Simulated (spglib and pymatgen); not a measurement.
Given:

```
CELL_PARAMETERS angstrom
      3.38650     0.00000     0.00000
      0.00000     3.38650     0.00000
      0.00000     0.00000     3.38650
ATOMIC_POSITIONS crystal
  Ho 0.00000 0.00000 0.00000
  Rh 0.50000 0.50000 0.50000
```

Task: Find the space group, the conventional cell and the occupied Wyckoff positions.

Result: Cubic, point group m-3m, Pearson symbol cP2, CsCl type structure; the primitive cell holds 2 atoms. Sites, in one of the equivalent choices of origin:

Space group Pm-3m (No. 221); a = b = c = 3.3865 Å, α = β = γ = 90.00°

```
atom  site  symmetry       x       y       z
----  ----  --------  ------  ------  ------
Ho      1a      m-3m  0.0000  0.0000  0.0000
Rh      1b      m-3m  0.5000  0.5000  0.5000
```

Coordinates from mp-2163 of the Materials Project (computed, not measured). (spglib and pymatgen; tolerance 0.01 Å.)
